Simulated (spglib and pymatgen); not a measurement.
# Ba(NiP$_{2}$)$_{2}$ in Immm

Space group Immm (No. 71); a = 5.8357 Å, b = 6.3937 Å, c = 6.6099 Å, α = β = γ = 90.00°

```csv
atom,site,symmetry,x,y,z
Ba,2a,mmm,0.0000,0.0000,0.0000
Ni,4f,2mm,0.2302,0.5000,0.0000
P,4h,m2m,0.0000,0.2492,0.5000
P,4j,mm2,0.5000,0.0000,0.2387
```

Task: Generate every atomic position in the conventional cell.

Result: 14 atoms, in fractional coordinates:

```tsv
atom	x	y	z
Ba	0.0000	0.0000	0.0000
Ba	0.5000	0.5000	0.5000
Ni	0.2302	0.5000	0.0000
Ni	0.2698	0.0000	0.5000
Ni	0.7302	0.0000	0.5000
Ni	0.7698	0.5000	0.0000
P	0.0000	0.2492	0.5000
P	0.0000	0.7508	0.5000
P	0.5000	0.2508	0.0000
P	0.5000	0.7492	0.0000
P	0.0000	0.5000	0.2613
P	0.0000	0.5000	0.7387
P	0.5000	0.0000	0.2387
P	0.5000	0.0000	0.7613
```

Structure: Materials Project mp-571420, relaxed with DFT. By spglib and pymatgen, symprec 0.01 Å.
